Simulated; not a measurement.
## (C≡C)3 chain with nitrile ends, between Au (111) faces with adatoms

Aim: how well does this molecule conduct, and through which levels?

Method: DFT PBE, plane waves, PAW; relaxation of a junction, electrodes held but for their tips, in the first sound run; inputs show where later runs differ.

### 1. Set-up

The cell holds 57 atoms: 47 Au, 2 N and 8 C. Its edges and angles: a = 8.825 Å, b = 8.825 Å, c = 30.584 Å, α = 90.0°, β = 90.0°, γ = 60.0°. Electrodes: Au (111) 3x3 face with an adatom; the apex atoms were set 16.510 Å apart; the free molecule is N#CC#CC#CC#CC#N. Regions: lower lead, 28 atoms (28 Au); bridge, 10 atoms (2 N and 8 C); upper lead, 19 atoms (19 Au). The structure is stacked along c, and the current runs across the ab planes.

### 2. Relaxation of the scattering region

The bridge and the electrodes' tips relax, while 45 atoms stay at the lead's spacing, so that the ends still repeat as a lead.

input.yaml

```yaml
crystal:
  lattice:
    - [8.8246926292, 0.0, 0.0]
    - [4.4123463146, 7.6424079975, 0.0]
    - [0.0, 0.0, 30.5843041348]
  atoms:
    - { symbol: Au, position: [0.833333333, 0.833333333, 0.0] }
    - { symbol: Au, position: [0.833333333, 0.166666667, 0.0] }
    - { symbol: Au, position: [0.833333333, 0.5, 0.0] }
    - { symbol: Au, position: [0.166666667, 0.833333333, 0.0] }
    - { symbol: Au, position: [0.166666667, 0.166666667, 0.0] }
    - { symbol: Au, position: [0.166666667, 0.5, 0.0] }
    - { symbol: Au, position: [0.5, 0.833333333, 0.0] }
    - { symbol: Au, position: [0.5, 0.166666667, 0.0] }
    - { symbol: Au, position: [0.5, 0.5, 0.0] }
    - { symbol: Au, position: [0.944444444, 0.944444444, 0.078529729] }
    - { symbol: Au, position: [0.944444444, 0.277777778, 0.078529729] }
    - { symbol: Au, position: [0.944444444, 0.611111111, 0.078529729] }
    - { symbol: Au, position: [0.277777778, 0.944444444, 0.078529729] }
    - { symbol: Au, position: [0.277777778, 0.277777778, 0.078529729] }
    - { symbol: Au, position: [0.277777778, 0.611111111, 0.078529729] }
    - { symbol: Au, position: [0.611111111, 0.944444444, 0.078529729] }
    - { symbol: Au, position: [0.611111111, 0.277777778, 0.078529729] }
    - { symbol: Au, position: [0.611111111, 0.611111111, 0.078529729] }
    - { symbol: Au, position: [0.055555556, 0.055555556, 0.157059458] }
    - { symbol: Au, position: [0.055555556, 0.388888889, 0.157059458] }
    - { symbol: Au, position: [0.055555556, 0.722222222, 0.157059458] }
    - { symbol: Au, position: [0.388888889, 0.055555556, 0.157059458] }
    - { symbol: Au, position: [0.388888889, 0.388888889, 0.157059458] }
    - { symbol: Au, position: [0.388888889, 0.722222222, 0.157059458] }
    - { symbol: Au, position: [0.722222222, 0.055555556, 0.157059458] }
    - { symbol: Au, position: [0.722222222, 0.388888889, 0.157059458] }
    - { symbol: Au, position: [0.722222222, 0.722222222, 0.157059458] }
    - { symbol: Au, position: [0.5, 0.5, 0.230092106] }
    - { symbol: "N", position: [0.500000473, 0.500000015, 0.302511606] }
    - { symbol: C, position: [0.50000072, 0.500000023, 0.340437784] }
    - { symbol: C, position: [0.500001048, 0.500000011, 0.390792149] }
    - { symbol: C, position: [0.500001221, 0.499999998, 0.430029439] }
    - { symbol: C, position: [0.500001319, 0.500000003, 0.480381243] }
    - { symbol: C, position: [0.500001291, 0.500000016, 0.519618757] }
    - { symbol: C, position: [0.500001136, 0.500000027, 0.56997056] }
    - { symbol: C, position: [0.500000949, 0.500000025, 0.609207849] }
    - { symbol: C, position: [0.500000676, 0.500000004, 0.659562216] }
    - { symbol: "N", position: [0.500000443, 0.500000003, 0.697488394] }
    - { symbol: Au, position: [0.5, 0.5, 0.769907894] }
    - { symbol: Au, position: [0.277777778, 0.277777778, 0.842940542] }
    - { symbol: Au, position: [0.277777778, 0.611111111, 0.842940542] }
    - { symbol: Au, position: [0.277777778, 0.944444444, 0.842940542] }
    - { symbol: Au, position: [0.611111111, 0.277777778, 0.842940542] }
    - { symbol: Au, position: [0.611111111, 0.611111111, 0.842940542] }
    - { symbol: Au, position: [0.611111111, 0.944444444, 0.842940542] }
    - { symbol: Au, position: [0.944444444, 0.277777778, 0.842940542] }
    - { symbol: Au, position: [0.944444444, 0.611111111, 0.842940542] }
    - { symbol: Au, position: [0.944444444, 0.944444444, 0.842940542] }
    - { symbol: Au, position: [0.388888889, 0.388888889, 0.921470271] }
    - { symbol: Au, position: [0.388888889, 0.722222222, 0.921470271] }
    - { symbol: Au, position: [0.388888889, 0.055555556, 0.921470271] }
    - { symbol: Au, position: [0.722222222, 0.388888889, 0.921470271] }
    - { symbol: Au, position: [0.722222222, 0.722222222, 0.921470271] }
    - { symbol: Au, position: [0.722222222, 0.055555556, 0.921470271] }
    - { symbol: Au, position: [0.055555556, 0.388888889, 0.921470271] }
    - { symbol: Au, position: [0.055555556, 0.722222222, 0.921470271] }
    - { symbol: Au, position: [0.055555556, 0.055555556, 0.921470271] }
kpoints:
  mp_grid: { grid: [2, 2, 1] }
scf:
  occupations: { method: fermi_dirac, width: 0.1 }
hamiltonian:
  xc: pbe
relax:
  constraints:
    - { sites: [0, 1, 2, 3, 4, 5, 6, 7, 8, 9, 10, 11, 12, 13, 14, 15, 16, 17, 18, 19, 20, 21, 22, 23, 24, 25, 26, 39, 40, 41, 42, 43, 44, 45, 46, 47, 48, 49, 50, 51, 52, 53, 54, 55, 56] }
  f_tol: 0.05
  max_steps: 35
```

The run is started by

```bash
dft run input.yaml --threads 4 --pin off --max-ram 16384MiB --backend cpu --events-out ev --progress --plain --runs-dir out
```

Numbers of over 12 decimals in the logs are rounded to 6 here.

Log:

```text
Warning: the atoms were moved onto the symmetric positions of the space group found under crystal.symmetry.tolerance 1.0e-5 (fractional; no operation is sought that the atoms, as they stand in a round, miss by more than twice it, and no atom is moved by as much as it), and the run uses the moved positions. Before a round's move an operation carried an atom to 2.04e-5 Å from where it should land, the largest such dist [...]
Engine: dft, x86_64-unknown-linux-gnu
Pseudopotentials: kind: paw
Pseudopotential: Au, paw, valence charge 19, recommended cutoff 420 eV (normal), Au.paw
Pseudopotential: N, paw, valence charge 5, recommended cutoff 420 eV (normal), N.paw
Pseudopotential: C, paw, valence charge 4, recommended cutoff 420 eV (normal), C.paw
Functional definition: PBE
  parameter kappa = 0.804
  parameter beta = 0.066725
  exchange = pbe_x(kappa = kappa, mu = beta*pi^2/3)
  correlation = pbe_c(beta = beta)
Crystal: 57 atoms, lattice volume = 2062.664 Å³
Basis set: ecut = 420 eV, 40273 PW (Γ), exchange–correlation on 120×120×432 points (8 copies of the dense FFT grid, shifted against one another)
Bands: 561, of which v1, the nominal top of the filled ones, is band 468 counted from 1 (467 counted from 0)
Symmetry: 12 space group operations
Space group: P-3m1 (ITA 164), of the structure as read, at distance tolerance 1.3e-4 Å
k-points: 2 of 4
Non-local potential: Au, projectors of the file, l = 0: 3, l = 1: 2, l = 2: 2, l = 3: 1
Non-local potential: N, projectors of the file, l = 0: 2, l = 1: 2, l = 2: 1
Non-local potential: C, projectors of the file, l = 0: 2, l = 1: 2, l = 2: 1
PAW form: soft (Blöchl's): semilocal exchange-correlation on the pseudo side does not see the compensation charge
PAW one-centre angular grid: Au, 590 points (default); XC on 64 Gauss nodes
PAW one-centre angular grid: N, 110 points (default); XC on 64 Gauss nodes
PAW one-centre angular grid: C, 110 points (default); XC on 64 Gauss nodes
Initial density: superposition of atomic densities (neutral atoms: chi_scale 0, normalization atom), corrected by the library's trained network
Initial wavefunctions: pseudopotential atomic-orbital guess
Functional: x = pbe(κ = 0.804, μ = 0.219515), c = pbe(β = 0.066725)
SCF iter   1: F=—  HF=-620774.724251 eV  |F-HF|=—  |Δ(HF+E_count)|=         —  Δρ=3.83e-3  dr2=1.93e0  ethr=1.77e-3  ⟨swp⟩=6.5  Hψ=4341  notcnv=0  defer=68
preconditioner: auto → LDOS  [metal: Δε(μ)=0.040 eV  Ē_g=8.631 eV  σ=0.100 eV  W_gap=0.10  n_scr=472 (ndim 8)  ℏωp=19.3 eV  f_vac=0.503  D(μ)=33.14/eV (n_scr^D=190)  β→1.0]
SCF iter   2: F=—  HF=-620779.366140 eV  |F-HF|=—  |Δ(HF+E_count)|=    4.64e0  Δρ=1.69e-2  dr2=1.19e2  ethr=2.06e-4  ⟨swp⟩=3.0  Hψ=2498  notcnv=0  defer=125  recentre
SCF iter   3: F=—  HF=-620774.685599 eV  |F-HF|=—  |Δ(HF+E_count)|=    4.68e0  Δρ=2.90e-3  dr2=1.39e0  ethr=2.06e-4  ⟨swp⟩=2.5  Hψ=1918  notcnv=0  defer=115
SCF iter   4: F=—  HF=-620774.507688 eV  |F-HF|=—  |Δ(HF+E_count)|=   1.78e-1  Δρ=1.83e-3  dr2=8.40e-1  ethr=1.49e-4  ⟨swp⟩=1.0  Hψ=1292  notcnv=0  defer=117
SCF iter   5: F=—  HF=-620774.365546 eV  |F-HF|=—  |Δ(HF+E_count)|=   1.42e-1  Δρ=1.28e-3  dr2=2.88e-1  ethr=8.99e-5  ⟨swp⟩=2.0  Hψ=1591  notcnv=0  defer=117
SCF iter   6: F=—  HF=-620774.337208 eV  |F-HF|=—  |Δ(HF+E_count)|=   2.83e-2  Δρ=3.60e-4  dr2=4.32e-2  ethr=3.08e-5  ⟨swp⟩=2.0  Hψ=1907  notcnv=0  defer=120
SCF iter   7: F=—  HF=-620774.338789 eV  |F-HF|=—  |Δ(HF+E_count)|=   1.58e-3  Δρ=2.99e-4  dr2=3.43e-2  ethr=4.62e-6  ⟨swp⟩=2.0  Hψ=1005  notcnv=0  defer=120
SCF iter   8: F=—  HF=-620774.337665 eV  |F-HF|=—  |Δ(HF+E_count)|=   1.12e-3  Δρ=1.08e-4  dr2=4.58e-3  ethr=3.67e-6  ⟨swp⟩=1.0  Hψ=1122  notcnv=0  defer=121
SCF iter   9: F=—  HF=-620774.337545 eV  |F-HF|=—  |Δ(HF+E_count)|=   1.20e-4  Δρ=5.98e-5  dr2=1.36e-3  ethr=4.90e-7  ⟨swp⟩=1.0  Hψ=997  notcnv=0  defer=121
SCF iter  10: F=—  HF=-620774.337499 eV  |F-HF|=—  |Δ(HF+E_count)|=   4.64e-5  Δρ=2.07e-5  dr2=1.80e-4  ethr=1.46e-7  ⟨swp⟩=1.0  Hψ=997  notcnv=0  defer=121
SCF iter  11: F=-620774.337491 eV  HF=-620774.337492 eV  |F-HF|=6.82e-7  |Δ(HF+E_count)|=   6.92e-6  Δρ=2.82e-6  dr2=8.02e-7  ethr=6.68e-9  ⟨swp⟩=3.0  Hψ=2687  notcnv=0
SCF 1 converged in 11 iterations: F = -620774.337491 eV  dr2 = 8.02e-7
  greatest PAW one-centre occupation: 1.000 electrons in one spin orbital (limit 2), on the Au atom at site 43 (counted from 0), in its partial waves of l = 0
relax step   1: F+E_penalty+E_count = -620774.33749146 eV  Δ(F+E_penalty+E_count) = +0.000e0 eV  max|allowed force component| = 7.657e0 eV/Å  Δτ_max = 0.0000 Å  (11 SCF iters, dr2 threshold 6.25e-5 eV, accepted)
Initial density: handed on by an earlier stage of this run
Initial wavefunctions: those handed on with the density
SCF iter   1: F=—  HF=-620777.438041 eV  |F-HF|=—  |Δ(HF+E_count)|=         —  Δρ=1.55e-2  dr2=3.85e1  ethr=3.10e-3  ⟨swp⟩=4.0  Hψ=2851  notcnv=0  defer=80
preconditioner: auto → LDOS  [metal: Δε(μ)=0.136 eV  Ē_g=8.542 eV  σ=0.100 eV  W_gap=0.32  n_scr=472 (ndim 8)  ℏωp=19.3 eV  f_vac=0.500  D(μ)=36.28/eV (n_scr^D=214)  β→1.0]
SCF iter   2: F=—  HF=-620776.347856 eV  |F-HF|=—  |Δ(HF+E_count)|=    1.09e0  Δρ=5.49e-3  dr2=6.00e-1  ethr=3.10e-3  ⟨swp⟩=2.0  Hψ=1912  notcnv=0  defer=105
SCF iter   3: F=—  HF=-620776.310759 eV  |F-HF|=—  |Δ(HF+E_count)|=   3.71e-2  Δρ=2.82e-3  dr2=1.92e-1  ethr=6.42e-5  ⟨swp⟩=3.0  Hψ=1743  notcnv=0  defer=117
SCF iter   4: F=—  HF=-620776.274174 eV  |F-HF|=—  |Δ(HF+E_count)|=   3.66e-2  Δρ=5.47e-4  dr2=1.75e-2  ethr=2.05e-5  ⟨swp⟩=2.0  Hψ=1903  notcnv=0  defer=112
SCF iter   5: F=—  HF=-620776.276785 eV  |F-HF|=—  |Δ(HF+E_count)|=   2.61e-3  Δρ=2.09e-4  dr2=4.61e-3  ethr=1.87e-6  ⟨swp⟩=2.0  Hψ=1593  notcnv=0  defer=112
SCF iter   6: F=—  HF=-620776.276557 eV  |F-HF|=—  |Δ(HF+E_count)|=   2.28e-4  Δρ=9.22e-5  dr2=1.32e-3  ethr=4.93e-7  ⟨swp⟩=2.0  Hψ=1569  notcnv=0  defer=112
SCF iter   7: F=—  HF=-620776.276555 eV  |F-HF|=—  |Δ(HF+E_count)|=   2.30e-6  Δρ=4.45e-5  dr2=3.09e-4  ethr=1.41e-7  ⟨swp⟩=2.0  Hψ=1557  notcnv=0  defer=112
SCF iter   8: F=-620776.276527 eV  HF=-620776.276543 eV  |F-HF|=1.62e-5  |Δ(HF+E_count)|=   1.18e-5  Δρ=1.21e-5  dr2=2.34e-5  ethr=1.07e-8  ⟨swp⟩=3.0  Hψ=3792  notcnv=0
SCF 2 converged in 8 iterations: F = -620776.276527 eV  dr2 = 2.34e-5
relax step   2: F+E_penalty+E_count = -620776.27652703 eV  Δ(F+E_penalty+E_count) = -1.939e0 eV  max|allowed force component| = 4.210e0 eV/Å  Δτ_max = 0.1857 Å  (8 SCF iters, dr2 threshold 1.00e-4 eV, accepted)
SCF iter   1: F=—  HF=-620777.075211 eV  |F-HF|=—  |Δ(HF+E_count)|=         —  Δρ=1.48e-2  dr2=4.05e1  ethr=3.10e-3  ⟨swp⟩=4.0  Hψ=2308  notcnv=0  defer=80
[...]
SCF converged after 6 iterations
Free energy (F): -620776.830438 eV
Harris-Foulkes:  -620776.830438 eV  (|F-HF|=5.24e-9)
Internal energy: -620775.779647 eV  (E = F + TS)
E sigma→0 (E₀):  -620776.305042 eV
Entropy (-TS):   -1.050791 eV (-18.435 meV/atom)
Fermi energy:    5.541050 eV
--- Per-component energies (eV) ---
  E_band       = -22998.758417
  E_kinetic    = 29335.154007
  E_local      = -1821169.108664  (includes V_loc(G=0)·N_el)
  E_nonlocal   = 3816.552951
  E_hartree    = 897804.466416
  E_xc         = -11168.165438
  E_vxc        = -13490.378385  (∫ρ·V_xc dr)
  E_paw        = -457272.128514  (= ΣΔE_a)
  E_vpaw       = -17099.985997  (= ΣTr[D̂ρ^β])
  E_aug_tail   = 0.065988  (compensation charges beyond the density's cutoff)
  E_ewald      = 737877.383608
  E_smearing   = -1.050791  (= −TS)
  E_closure    = -0.000000  (closes the sum)
  Σ components = -620776.830438   (vs F -620776.830438, Δ=0.00e0)
--- Forces (eV/Å), atoms counted from 1 ---
  atom   1  Au    -0.00000000    -0.00000000    -0.05113338
  atom   2  Au     0.00806649    -0.01397157    -0.00000000
  atom   3  Au     0.01613298     0.00000000     0.00000000
  atom   4  Au    -0.00806649     0.01397157     0.00000000
  atom   5  Au     0.00000000     0.00000000     0.05113338
  atom   6  Au    -0.01613298    -0.00000000    -0.00000000
  atom   7  Au     0.00806649     0.01397157    -0.00000000
  atom   8  Au    -0.00806649    -0.01397157     0.00000000
  atom   9  Au    -0.00000000     0.00000000     0.00000000
  atom  10  Au    -0.01406519    -0.00812054    -0.22435697
  atom  11  Au    -0.09657121     0.05575542    -0.14890564
  atom  12  Au    -0.00000000     0.01624109    -0.22435697
  atom  13  Au    -0.00000000    -0.11151083    -0.14890564
  atom  14  Au     0.09657121     0.05575542    -0.14890564
  atom  15  Au     0.00519932    -0.00300183    -0.32604373
  atom  16  Au     0.01406519    -0.00812054    -0.22435697
  atom  17  Au    -0.00000000     0.00600366    -0.32604373
  atom  18  Au    -0.00519932    -0.00300183    -0.32604373
  atom  19  Au    -0.00108368    -0.00062566     0.10856980
  atom  20  Au     0.00000000     0.00125132     0.10856980
  atom  21  Au    -0.07262993     0.04193291     0.13753517
  atom  22  Au     0.00108368    -0.00062566     0.10856980
  atom  23  Au    -0.06751967    -0.03898250     0.43317133
  atom  24  Au     0.00000000     0.07796500     0.43317133
  atom  25  Au    -0.00000000    -0.08386582     0.13753517
  atom  26  Au     0.06751967    -0.03898250     0.43317133
  atom  27  Au     0.07262993     0.04193291     0.13753517
  atom  28  Au     0.00000000    -0.00000000    -0.00137105
  atom  29  N     -0.00000000    -0.00000000    -0.02374727
  atom  30  C      0.00000000     0.00000000     0.02010931
  atom  31  C      0.00000000     0.00000000     0.01712811
  atom  32  C     -0.00000000    -0.00000000    -0.01296238
  atom  33  C     -0.00000000    -0.00000000    -0.01082841
  atom  34  C      0.00000000     0.00000000     0.01082841
  atom  35  C      0.00000000     0.00000000     0.01296238
  atom  36  C     -0.00000000    -0.00000000    -0.01712811
  atom  37  C     -0.00000000    -0.00000000    -0.02010931
  atom  38  N      0.00000000     0.00000000     0.02374727
  atom  39  Au    -0.00000000     0.00000000     0.00137105
  atom  40  Au    -0.07262993    -0.04193291    -0.13753517
[...]
atom  46  Au     0.07262993    -0.04193291    -0.13753517
  atom  47  Au     0.00000000    -0.00125132    -0.10856980
  atom  48  Au     0.00108368     0.00062566    -0.10856980
  atom  49  Au     0.00519932     0.00300183     0.32604373
  atom  50  Au     0.00000000    -0.00600366     0.32604373
  atom  51  Au    -0.01406519     0.00812054     0.22435697
  atom  52  Au    -0.00519932     0.00300183     0.32604373
  atom  53  Au    -0.09657121    -0.05575542     0.14890564
  atom  54  Au     0.00000000     0.11151083     0.14890564
  atom  55  Au     0.00000000    -0.01624109     0.22435697
  atom  56  Au     0.09657121    -0.05575542     0.14890564
  atom  57  Au     0.01406519     0.00812054     0.22435697
  max |Σ_I F_I| component: 6.59e-17 eV/Å
--- Relaxed structure (7 steps of the walk, 6 accepted, 0 SCFs on fresh bases) ---
  F+E_penalty+E_count = -620776.83043783 eV   max|allowed force component| = 2.375e-2 eV/Å
  atoms:
    - { symbol: Au, position: [0.833333, 0.833333, -9.61706348142075e-18] }
    - { symbol: Au, position: [0.833333333, 0.166667, -9.61706348142075e-18] }
    - { symbol: Au, position: [0.833333, 0.500000, -9.61706348142075e-18] }
    - { symbol: Au, position: [0.166666667, 0.833333, -9.61706348142075e-18] }
    - { symbol: Au, position: [0.166667, 0.166667, -9.61706348142075e-18] }
    - { symbol: Au, position: [0.166667, 0.500000, -9.61706348142075e-18] }
    - { symbol: Au, position: [0.5, 0.833333, -9.61706348142075e-18] }
    - { symbol: Au, position: [0.5, 0.166667, -9.61706348142075e-18] }
    - { symbol: Au, position: [0.5, 0.500000, -9.61706348142075e-18] }
    - { symbol: Au, position: [0.944444, 0.944444, 0.078530] }
    - { symbol: Au, position: [0.944444, 0.277777778, 0.078530] }
    - { symbol: Au, position: [0.944444, 0.611111, 0.078530] }
    - { symbol: Au, position: [0.277778, 0.944444, 0.078530] }
    - { symbol: Au, position: [0.277778, 0.277777778, 0.078530] }
    - { symbol: Au, position: [0.277777778, 0.611111, 0.078530] }
    - { symbol: Au, position: [0.611111, 0.944444, 0.078530] }
    - { symbol: Au, position: [0.611111, 0.277777778, 0.078530] }
    - { symbol: Au, position: [0.611111, 0.611111, 0.078530] }
    - { symbol: Au, position: [0.055556, 0.055556, 0.157059] }
    - { symbol: Au, position: [0.055556, 0.388889, 0.157059] }
    - { symbol: Au, position: [0.055556, 0.722222222, 0.157059] }
    - { symbol: Au, position: [0.388889, 0.055556, 0.157059] }
    - { symbol: Au, position: [0.388889, 0.388888889, 0.157059] }
    - { symbol: Au, position: [0.388888889, 0.722222222, 0.157059] }
    - { symbol: Au, position: [0.722222222, 0.055556, 0.157059] }
    - { symbol: Au, position: [0.722222, 0.388888889, 0.157059] }
    - { symbol: Au, position: [0.722222, 0.722222222, 0.157059] }
    - { symbol: Au, position: [0.5, 0.500000, 0.231377] }
    - { symbol: N, position: [0.5, 0.500000, 0.311648] }
    - { symbol: C, position: [0.5, 0.500000, 0.350386] }
    - { symbol: C, position: [0.5, 0.500000, 0.394729] }
    - { symbol: C, position: [0.500000, 0.500000, 0.435713] }
    - { symbol: C, position: [0.5, 0.500000, 0.479415] }
    - { symbol: C, position: [0.5, 0.500000, 0.520585] }
    - { symbol: C, position: [0.5, 0.500000, 0.564287] }
    - { symbol: C, position: [0.5, 0.500000, 0.605271] }
    - { symbol: C, position: [0.5, 0.500000, 0.649614] }
    - { symbol: N, position: [0.5, 0.500000, 0.688352] }
    - { symbol: Au, position: [0.5, 0.500000, 0.768623] }
    - { symbol: Au, position: [0.277778, 0.277777778, 0.842941] }
    - { symbol: Au, position: [0.277777778, 0.611111, 0.842941] }
    - { symbol: Au, position: [0.277778, 0.944444, 0.842941] }
    - { symbol: Au, position: [0.611111, 0.277777778, 0.842941] }
    - { symbol: Au, position: [0.611111, 0.611111, 0.842941] }
    - { symbol: Au, position: [0.611111, 0.944444, 0.842941] }
    - { symbol: Au, position: [0.944444, 0.277777778, 0.842941] }
    - { symbol: Au, position: [0.944444, 0.611111, 0.842941] }
    - { symbol: Au, position: [0.944444, 0.944444, 0.842941] }
    - { symbol: Au, position: [0.388889, 0.388888889, 0.921470271] }
    - { symbol: Au, position: [0.388888889, 0.722222222, 0.921470271] }
    - { symbol: Au, position: [0.388889, 0.055556, 0.921470271] }
    - { symbol: Au, position: [0.722222, 0.388888889, 0.921470271] }
    - { symbol: Au, position: [0.722222, 0.722222222, 0.921470271] }
    - { symbol: Au, position: [0.722222222, 0.055556, 0.921470271] }
    - { symbol: Au, position: [0.055556, 0.388889, 0.921470271] }
    - { symbol: Au, position: [0.055556, 0.722222222, 0.921470271] }
    - { symbol: Au, position: [0.055556, 0.055556, 0.921470271] }
```

Elapsed: 5.8 min, on 4 threads of Intel Xeon Platinum 8259CL at 2.50GHz (Skylake/Cascade Lake), shared host; peak memory 8.3 GiB.

This run has no spin polarisation although its electron count is odd.

Step by step:

```
step  energy less that of the first step (eV)  largest force component (eV/Å)
   1                                   0.0000                          7.6566
   2                                  -1.9390                          4.2103
   3                                  -1.5898                          2.5187
   4                                  -2.4152                          0.6345
   5                                  -2.4767                          0.2953
   6                                  -2.4929                          0.0560
   7                                  -2.4929                          0.0237
```

Relaxation step 3 was tried and not accepted.

The run keeps the 12 symmetry operations that it works with, so distortions that break them were not tested.

The atoms that moved most (Å):

```
atom     dx     dy      dz  length
 C30  0.000  0.000   0.304   0.304
 C37  0.000  0.000  -0.304   0.304
 N29  0.000  0.000   0.279   0.279
 N38  0.000  0.000  -0.279   0.279
 C32  0.000  0.000   0.174   0.174
 C35  0.000  0.000  -0.174   0.174
 C31  0.000  0.000   0.120   0.120
 C36  0.000  0.000  -0.120   0.120
```

Numbers from this step:

| Item | Value |
| --- | --- |
| energy at zero smearing | -620776.3050 eV |

The largest force component on a free atom ends at 0.024 eV/Å, under the limit of 0.05. The apex atoms end 16.43 Å apart, and their nearest bridge atoms lie at 2.46 Å (Au–N) and 2.46 Å (Au–N).

(Continued in part 2 of 3.)

[Logs are printed without paths, hosts, clocks, repeated set-up lines and the standing remarks that a program may print on its own settings, such as how far it seeks lower states.]

[Hosts, paths, dates, database ids (printed as entryN), source tags and the programs' standing remarks are cut or masked in the printed files.]
